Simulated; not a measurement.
# Relaxation of cell and atoms of Mg2ZnP2 (P1, 5 atoms in the cell) at several settings

```yaml
crystal:
  lattice:
    - [4.01407, 0.00000, 0.00000]
    - [-2.00704, 3.47629, 0.00000]
    - [0.00000, 0.00000, 6.54388]
  atoms:
    - { symbol: Mg, position: [0.66805, 0.32695, 0.63061] }
    - { symbol: Mg, position: [0.32918, 0.65490, 0.99824] }
    - { symbol: Zn, position: [0.99310, 0.00356, 0.36309] }
    - { symbol: P, position: [0.00581, 0.00526, 0.76511] }
    - { symbol: P, position: [0.67053, 0.34266, 0.24294] }
```

Base: the program with LDA (PW92), default PAW files made with PBE. Its settings: basis.ecutwfc = 420 eV; kpoints.mp_grid.grid = 7 7 4; kpoints.mp_grid.shift = 0.5 0.5 0.5; hamiltonian.xc = lda; hamiltonian.pseudopotentials = {kind: paw} (the program's default PAW files); scf.occupations.method = fixed. Starting volume 18.26 Å³ per atom.

Each line gives the change from the base single point and the result:

- relax: default → cell and atoms; relax.cell.p_target: default → -2 GPa: pressure -2.00 GPa; largest force (vector length) 0.001 eV/Å; final cell a = b = 3.989 Å, c = 6.527 Å, α = 89.96°, β = 90.04°, γ = 119.94°; final volume per atom 18.00 Å³; relaxation steps 7; free energy against the base single point -7.5 meV/atom.
- hamiltonian.xc: lda → pbesol; relax: default → cell and atoms [DFT, PBEsol, plane waves, default PAW files made with PBE]: pressure -0.01 GPa; largest force (vector length) 0.003 eV/Å; final cell a = 3.9991 Å, b = 3.9992 Å, c = 6.5069 Å, α = 89.98°, β = 90.02°, γ = 119.95°; final volume per atom 18.03 Å³; relaxation steps 6.

The starting cell comes from a database of computed structures (which also holds hypothetical and non-ambient phases and stackings), without a prior relaxation at this level. Its atoms were displaced at random from the sites of space group no. 156. The program's pressure includes its estimate of the finite-basis (Pulay) stress.

Left out of this page: 1 run of the series outside the window shown, repeating another row's setting, or not comparable.

Keys are those of the program.
